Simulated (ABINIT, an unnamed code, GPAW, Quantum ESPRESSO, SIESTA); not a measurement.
**Sr₂Mg (P1, 6 atoms in the cell) computed with different codes at matched settings**

Self-consistent single point.

```
CELL_PARAMETERS angstrom
      4.25729     0.00000     0.00000
     -2.12865     3.68692     0.00000
      0.00000     0.00000    17.37583
ATOMIC_POSITIONS crystal
  Sr 0.00133 0.98418 0.99828
  Sr 0.33866 0.67829 0.79754
  Sr 0.32740 0.65827 0.20470
  Sr 0.32636 0.66825 0.50204
  Mg 0.00605 0.01515 0.64953
  Mg 0.00019 0.99586 0.34791
```

Shared settings, as the unnamed code writes them: kpoints.mp_grid.grid = 5 5 1; scf.occupations.method = gaussian; scf.occupations.width = 0.0147 Ry. Potentials and cutoffs stand in the table.

```
code                                                                                                                                      model  pressure (GPa)  largest force (eV/Å)       cutoff
----------------  -----------------------------------------------------------------------------------------------------------------------------  --------------  --------------------  -----------
unnamed                                                                                                         PBEsol, PAW files made with PBE           -0.49                 0.319      default
GPAW                                                                                      PBEsol, GPAW PAW datasets PBEsol (made by gpaw-setup)           -0.42                 0.320       800 eV
Quantum ESPRESSO                                                                           PBEsol, SSSP 1.1.2 efficiency (PBE) pseudopotentials           -0.49                 0.320        40 Ry
SIESTA            GGA PBEsol, numerical atomic orbitals DZP, PseudoDojo PBEsol standard norm-conserving potentials (rewritten from UPF to PSML)            2.42                     –  grid 300 Ry
ABINIT                                                           PBEsol, norm-conserving pseudopotentials (PseudoDojo nc-sr-04 PBEsol standard)           -0.49                 0.321        42 Ha
```

Size of the force on each atom (eV/Å): Sizes of forces hide their directions.

```json
[
 {"code": "unnamed code", "Sr1": "0.060", "Sr2": "0.168", "Sr3": "0.319", "Sr4": "0.127", "Mg5": "0.042", "Mg6": "0.230"},
 {"code": "GPAW", "Sr1": "0.061", "Sr2": "0.167", "Sr3": "0.320", "Sr4": "0.129", "Mg5": "0.042", "Mg6": "0.230"},
 {"code": "Quantum ESPRESSO", "Sr1": "0.060", "Sr2": "0.168", "Sr3": "0.320", "Sr4": "0.128", "Mg5": "0.042", "Mg6": "0.231"},
 {"code": "ABINIT", "Sr1": "0.058", "Sr2": "0.166", "Sr3": "0.321", "Sr4": "0.129", "Mg5": "0.042", "Mg6": "0.235"}
]
```

A dash marks a value that a program does not give, or that is left out as unsure.

The spread over the programs that give each value: pressure within 2.91 GPa; largest force within 0.002 eV/Å.

SIESTA uses small atom-centred bases, whose incompleteness enters pressures, forces and empty levels differently from a plane-wave cutoff. The unnamed code's pressure is given at a fixed set of plane waves, as the other plane-wave codes print theirs. In the pressure, SIESTA (by 2.91) lies more than 1 GPa from the median of the plane-wave programs.

The shared mesh is coarse (it stands for a supercell whose shortest vector is 17 Å), so the values are not converged in it.

The starting cell comes from a database of computed structures (which also holds hypothetical and non-ambient phases and stackings), without a prior relaxation at this level. Its atoms were displaced at random from the sites of space group no. 187.

Left out of this page: CP2K (unsound by tests on forces, stress, charge or solver warnings).

Keys are those of the unnamed code.
